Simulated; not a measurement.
Quick settings and what they miss: TiTeSe (P1, 3 atoms in the cell)

Self-consistent single point.

```
CELL_PARAMETERS angstrom
      3.68513     0.00000     0.00000
     -1.84257     3.19142     0.00000
      0.00000     0.00000     6.63475
ATOMIC_POSITIONS crystal
  Ti 0.00424 0.00262 0.98159
  Te 0.66020 0.32365 0.24775
  Se 0.33557 0.67372 0.77067
```

Method: PBEsol, harder PAW files (source: dft) made with PBE (plane waves).

Base settings: basis.ecutwfc = 740 eV; kpoints.mp_grid.grid = 7 7 4; hamiltonian.xc = pbesol; hamiltonian.pseudopotentials = {kind: paw, source: dft}; scf.occupations.method = cold; scf.occupations.width = 0.1 eV.

Tight run (finer mesh or higher cutoff; not a proven limit): basis.ecutwfc: 740 eV → 1035 eV; kpoints.mp_grid.grid: 7 7 4 → 10 10 6; scf.convergence.dr2_threshold: default (1e-07 eV) → 1e-09 eV. It gave Fermi level (on the code's own zero) 9.38 eV; pressure -1.97 GPa; largest force (vector length) 0.467 eV/Å.

Quick runs, as changes from the base:
- A: the base itself
- B: basis.ecutwfc: 740 eV → 445 eV; kpoints.mp_grid.grid: 7 7 4 → 3 3 3; hamiltonian.xc: pbesol → lda; kpoints.mp_grid.shift: default → 0.5 0.5 0.5 [LDA (PW92)]
- C: basis.ecutwfc: 740 eV → 370 eV; kpoints.mp_grid.grid: 7 7 4 → 4 4 4
- D: basis.ecutwfc: 740 eV → 445 eV; kpoints.mp_grid.grid: 7 7 4 → 1 1 1; scf.occupations.method: cold → gaussian; scf.occupations.width: 0.1 eV → 0.2 eV; kpoints.mp_grid.shift: default → 0.5 0.5 0.5
- E: basis.ecutwfc: 740 eV → 590 eV; kpoints.mp_grid.grid: 7 7 4 → 2 2 2; hamiltonian.xc: pbesol → lda; scf.occupations.method: cold → fermi_dirac; scf.occupations.width: 0.1 eV → 0.272 eV; kpoints.mp_grid.shift: default → 0.5 0.5 0.5; scf.convergence.dr2_threshold: default (1e-07 eV) → 0.001 eV [LDA (PW92)]
- F: basis.ecutwfc: 740 eV → 520 eV; kpoints.mp_grid.grid: 7 7 4 → 8 8 8; hamiltonian.xc: pbesol → lda; scf.occupations.width: 0.1 eV → 0.5 eV [LDA (PW92)]

Energies are extrapolated to zero smearing width, which holds to low order in the width alone.

Dashes: energy of B, E, F, another energy zero.

† marks runs with another functional, U, potentials or spin treatment: their distance from the tight run is not a convergence error alone.

The count of work is k-points × plane waves × bands × iterations; it is no time. 

Pressures in the table are the program's without its Pulay estimate, at a fixed set of plane waves; the tight run's value above holds the estimate.

The starting cell comes from a database of computed structures (which also holds hypothetical and non-ambient phases and stackings), without a prior relaxation at this level. Its atoms were displaced at random from the sites of space group no. 156. Spin polarisation is off, so a magnetic state, if there is one, cannot be reached.

| run | energy less tight (meV/atom) | pressure less tight (GPa) | largest miss in a force vector (eV/Å) | count of work / tight |
|---|---|---|---|---|
| A | -0.2 | 0.00 | 0.011 | 0.18 |
| B† | – | -16.09 | 0.228 | 0.012 |
| C | 1942.7 | -71.13 | 0.111 | 0.021 |
| D | 196.4 | -9.66 | 2.390 | 0.00092 |
| E† | – | -2.13 | 0.323 | 0.0034 |
| F† | – | -4.00 | 0.192 | 0.28 |

Among the runs at the tight run's level, the energy misses run from 0.2 to 1942.7 meV/atom.

Keys are those of the program.
